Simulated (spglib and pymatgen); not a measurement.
Simulated powder pattern, Co Kα, λ = 1.79026 Å (kinematic, ideal powder, no thermal factors, no anomalous dispersion; the 14 strongest lines at most, above 1 %, up to 2θ = 90°):

```json
[
 {"2θ (°)": "31.60", "I/Imax (%)": "100"},
 {"2θ (°)": "40.04", "I/Imax (%)": "58"},
 {"2θ (°)": "42.13", "I/Imax (%)": "12"},
 {"2θ (°)": "50.10", "I/Imax (%)": "52"},
 {"2θ (°)": "51.53", "I/Imax (%)": "27"},
 {"2θ (°)": "60.45", "I/Imax (%)": "16"},
 {"2θ (°)": "65.10", "I/Imax (%)": "4.7"},
 {"2θ (°)": "65.98", "I/Imax (%)": "14"},
 {"2θ (°)": "67.48", "I/Imax (%)": "18"},
 {"2θ (°)": "74.72", "I/Imax (%)": "9.1"},
 {"2θ (°)": "79.51", "I/Imax (%)": "8.1"},
 {"2θ (°)": "80.64", "I/Imax (%)": "9.5"},
 {"2θ (°)": "82.27", "I/Imax (%)": "14"},
 {"2θ (°)": "87.22", "I/Imax (%)": "13"}
]
```

Problem. To which candidate does the pattern belong?
A) Sr(AlGe)2, P-3m1 (No. 164), a = b = 4.2280 Å, c = 7.4707 Å, α = β = 90.00°, γ = 120.00°
B) Sr(AlS2)2, Cccm (No. 66), a = 5.9309 Å, b = 10.5462 Å, c = 10.5869 Å, α = β = γ = 90.00°
C) Sr(GeRh)2, I4/mmm (No. 139), a = b = 4.1984 Å, c = 10.8404 Å, α = β = γ = 90.00°
D) Sr(AlGa)2, I4/mmm (No. 139), a = b = 4.3597 Å, c = 11.0058 Å, α = β = γ = 90.00°

Solution. A, Sr(AlGe)2, P-3m1 (No. 164), a = b = 4.2280 Å, c = 7.4707 Å, α = β = 90.00°, γ = 120.00°

Other candidates: Sr(GeRh)2, DFT-relaxed, Materials Project mp-10697; Sr(AlS2)2, DFT-relaxed, Materials Project mp-1104378; Sr(AlGa)2, DFT-relaxed, Materials Project mp-1207102.

Structure: Materials Project mp-1070483, relaxed with DFT. By spglib and pymatgen, symprec 0.01 Å.
